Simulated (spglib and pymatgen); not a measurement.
## Pr2NiB10: one structure

Input:

```cif
data_B20Ni2Pr4
_chemical_formula_sum 'Pr4 Ni2 B20'
_space_group_name_H-M_alt 'P 1'
_space_group_IT_number 1
_cell_length_a 5.64762
_cell_length_b 11.24322
_cell_length_c 4.20578
_cell_angle_alpha 90.000
_cell_angle_beta 90.000
_cell_angle_gamma 90.000
loop_
_space_group_symop_operation_xyz
  'x, y, z'
loop_
_atom_site_label
_atom_site_type_symbol
_atom_site_fract_x
_atom_site_fract_y
_atom_site_fract_z
_atom_site_occupancy
Pr1 Pr 0.18892 0.36317 0.50000 1
Pr2 Pr 0.81108 0.63683 0.50000 1
Pr3 Pr 0.68892 0.13683 0.50000 1
Pr4 Pr 0.31108 0.86317 0.50000 1
Ni1 Ni 0.00000 0.00000 0.00000 1
Ni2 Ni 0.50000 0.50000 0.00000 1
B1 B 0.37320 0.04157 0.00000 1
B2 B 0.62680 0.95843 0.00000 1
B3 B 0.87320 0.45843 0.00000 1
B4 B 0.12680 0.54157 0.00000 1
B5 B 0.34105 0.19769 0.00000 1
B6 B 0.65895 0.80231 0.00000 1
B7 B 0.84105 0.30231 0.00000 1
B8 B 0.15895 0.69769 0.00000 1
B9 B 0.03239 0.18676 0.00000 1
B10 B 0.96761 0.81324 0.00000 1
B11 B 0.53239 0.31324 0.00000 1
B12 B 0.46761 0.68676 0.00000 1
B13 B 0.19998 0.11377 0.29967 1
B14 B 0.80002 0.88623 0.70033 1
B15 B 0.80002 0.88623 0.29967 1
B16 B 0.19998 0.11377 0.70033 1
B17 B 0.69998 0.38623 0.70033 1
B18 B 0.30002 0.61377 0.29967 1
B19 B 0.30002 0.61377 0.70033 1
B20 B 0.69998 0.38623 0.29967 1
```

Problem. Determine the space group and list the independent atoms.

Solution. Orthorhombic, point group mmm, Pearson symbol oP26; the primitive cell holds 26 atoms. Sites, in one of the equivalent choices of origin:

Space group Pbam (No. 55); a = 5.648 Å, b = 11.243 Å, c = 4.206 Å, α = β = γ = 90.00°

```
atom  site  symmetry       x       y       z
----  ----  --------  ------  ------  ------
Pr      4h       ..m  0.1889  0.3632  0.5000
Ni      2a     ..2/m  0.0000  0.0000  0.0000
B       4g       ..m  0.3732  0.0416  0.0000
B       4g       ..m  0.3411  0.1977  0.0000
B       4g       ..m  0.0324  0.1868  0.0000
B       8i         1  0.2000  0.1138  0.2997
```

Coordinates from mp-1209651 of the Materials Project (computed, not measured). (spglib and pymatgen; tolerance 0.01 Å.)
